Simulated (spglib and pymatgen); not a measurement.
## Ce(CuGe)$_{2}$: a form to analyse

```yaml
crystal:
  lattice:
    - [-2.07837, 2.07837, 5.06273]
    - [2.07837, -2.07837, 5.06273]
    - [2.07837, 2.07837, -5.06273]
  atoms:
    - { symbol: Ce, position: [0.00000, 0.00000, 0.00000] }
    - { symbol: Cu, position: [0.25000, 0.75000, 0.50000] }
    - { symbol: Cu, position: [0.75000, 0.25000, 0.50000] }
    - { symbol: Ge, position: [0.62375, 0.62375, 0.00000] }
    - { symbol: Ge, position: [0.37625, 0.37625, 0.00000] }
```

**Question.** Compute the reciprocal basis b1, b2, b3 (a_i·b_j = 2π δ_ij).

**Answer.** rows in 1/Å:
```
0.0000  1.5116  0.6205
1.5116  0.0000  0.6205
1.5116  1.5116  0.0000
```

Zone volume 2.836 Å⁻³.

**Question.** Reduce the Γ-centred 11×11×11 Monkhorst–Pack mesh by symmetry and time reversal: how many points are left?

**Answer.** 126 of 1331.

**Question.** Give a standard band path and its points in this reciprocal basis.

**Answer.** Several could match; the one computed here: the path of Hinuma et al. (seekpath, lattice type tI2): Γ–X, X–P, P–N, N–Γ, Γ–M, M–S, S_0–Γ, X–R, G–M.

```json
[
 {"point": "Γ", "k1": "0.0000", "k2": "0.0000", "k3": "0.0000"},
 {"point": "X", "k1": "0.0000", "k2": "0.0000", "k3": "0.5000"},
 {"point": "P", "k1": "0.2500", "k2": "0.2500", "k3": "0.2500"},
 {"point": "N", "k1": "0.0000", "k2": "0.5000", "k3": "0.0000"},
 {"point": "M", "k1": "0.5000", "k2": "0.5000", "k3": "-0.5000"},
 {"point": "S", "k1": "0.2921", "k2": "0.7079", "k3": "-0.2921"},
 {"point": "S_0", "k1": "-0.2921", "k2": "0.2921", "k3": "0.2921"},
 {"point": "R", "k1": "-0.0843", "k2": "0.0843", "k3": "0.5000"},
 {"point": "G", "k1": "0.5000", "k2": "0.5000", "k3": "-0.0843"}
]
```

Coordinates from mp-20173 of the Materials Project (computed, not measured). Analysis: spglib and pymatgen, 0.01 Å.
